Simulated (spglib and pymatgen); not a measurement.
GdTaO4 in P2/c

Space group P2/c (No. 13); a = 5.171 Å, b = 5.511 Å, c = 5.363 Å, α = 90.00°, β = 96.64°, γ = 90.00°

| atom | site | symmetry | x | y | z |
|---|---|---|---|---|---|
| Gd | 2e | 2 | 0.0000 | 0.2345 | 0.7500 |
| Ta | 2f | 2 | 0.5000 | 0.3080 | 0.2500 |
| O | 4g | 1 | 0.7293 | 0.4377 | 0.0086 |
| O | 4g | 1 | 0.2535 | 0.0861 | 0.1031 |

Task: How many optical modes are there at Γ, of which symmetry, and which show in IR and Raman spectra?

Result: Point group 2/m, 12 atoms in the primitive cell, 36 modes. Γ = 8Ag + 10Bg + 8Au + 10Bu. Acoustic: Au + 2Bu. IR active: 7Au + 8Bu. Raman active: 8Ag + 10Bg. Silent: none. (Labels as in phonopy's character tables, standard setting.)

Task: Which tensor components does the point group allow?

Result: 
- Point group: 2/m
- Centre of inversion: yes
- Chiral (Sohncke) group: no
- Spontaneous polarisation: forbidden
- Dielectric tensor: 4 independent; non-zero ε11, ε22, ε33, ε13
- Piezoelectric tensor: all zero
- Elastic tensor: 13 independent; non-zero C11, C12, C13, C15, C22, C23, C25, C33, C35, C44, C46, C55, C66

(Cartesian frame: b along y, a along x; Voigt indices.)

The structure is the DFT-relaxed one (GGA, GGA+U or r2SCAN) of Materials Project entry mp-4875. Analysis: spglib and pymatgen, 0.01 Å.
